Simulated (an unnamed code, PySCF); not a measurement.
Wanted: the gas-phase enthalpy of formation of FC(F)(F)CCl at 298 K. Reaction (SMILES): FC(F)(F)CCl + 4 C (CH4) -> CC (C2H6) + CCl (CH3Cl) + 3 CF (CH3F) [fluoromethane]; bond separation energy.

Structures are relaxed separately at B3LYP-D3(BJ)/def2-TZVP in the unnamed code, one conformer each, not searched for the lowest. Valence correlation only, unless marked. UHF or UKS for open shells. No spin-orbit coupling. Non-relativistic. Basis-set limits of correlation are two-point, X^-3; Hartree-Fock from the larger set. [CCSD(T)-MP2]/basis is that difference in the basis named. Thermal terms are rigid-rotor harmonic-oscillator values from B3LYP-D3(BJ) frequencies (unnamed code or PySCF) at 298.15 K and 1 atm. 1 Eh = 627.5095 kcal/mol. PBE is always shown; the other two functionals were drawn at random. The atomisation route leaves out scalar relativity and anharmonic zero-point terms, the atoms' spin-orbit terms, and in the frozen-core level the core correlation. Atomic data: G2/97 table in ASE.

Tabulated enthalpies of formation of the partners: C (CH4) -17.8 kcal/mol, ATcT 1.112; CC (C2H6) -20.0 kcal/mol, ATcT 1.112; CCl (CH3Cl) -19.7 kcal/mol, ATcT 1.112; CF (CH3F) -56.5 kcal/mol, ATcT 1.112.

| level | computed ΔH of the reaction (kcal/mol) | ΔHf by atomisation and measured atoms (kcal/mol) |
|---|---|---|
| PBE/def2-TZVPD (unnamed code) | 39.5 | -208.3 |
| r2SCAN-D4/def2-TZVPD (unnamed code + dftd4) | 45.3 | -186.5 |
| wB97M-V/def2-TZVPD (unnamed code) | 42.0 | -183.6 |
| RI-MP2/CBS(cc-pV(T+d)Z,cc-pV(Q+d)Z)+[CCSD(T)-MP2]/cc-pV(T+d)Z (unnamed code) | 41.4 | -181.2 |

Q: Derive ΔHf from the reaction at each level, and compare how far the levels part by the two routes.

A: 
The partners sum to -138.0 kcal/mol (products minus other reactants), so ΔHf = (-138.0 - ΔH):
- PBE/def2-TZVPD: -177.5
- r2SCAN-D4/def2-TZVPD: -183.3
- wB97M-V/def2-TZVPD: -180.0
- RI-MP2/CBS(cc-pV(T+d)Z,cc-pV(Q+d)Z)+[CCSD(T)-MP2]/cc-pV(T+d)Z: -179.4
All levels span 5.8 kcal/mol by the reaction and 27.1 by atomisation; without PBE they span 3.9 and 5.3. The target has no sound value in the tables used.
